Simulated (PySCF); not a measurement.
Gas-phase reaction: 3 H2CSiH2 + C3H6 (cyclic) ⇌ 3 (CH3)2Si

Method: PySCF energies plus ideal-gas RRHO corrections (1 bar). † marks an energy on the PBE0/def2-TZVP geometry and frequencies; other levels use their own. CCSD(T) freezes the core. All species are closed-shell singlets. H2CSiH2, (CH3)2Si: computed as isolated molecules; such fragments, hydroxides, amides, oligomers or adducts are transient or little studied in the gas. CCSD(T) isn't extrapolated to the basis-set limit.

CCSD(T)/def2-SVP† gives ΔH°(298 K) = -172 kJ.

Task: What do M06-2X/def2-TZVP†, CCSD(T)/def2-TZVPP†, PBE/def2-SVP give?

Result: M06-2X/def2-TZVP†: -220 kJ; CCSD(T)/def2-TZVPP†: -193 kJ; PBE/def2-SVP: -174 kJ. For scale, ΔH°(298 K) is -172 kJ at this level, -224 kJ at ωB97M-V/def2-TZVP†, and runs from -253 to -24 kJ over the 20 levels computed.
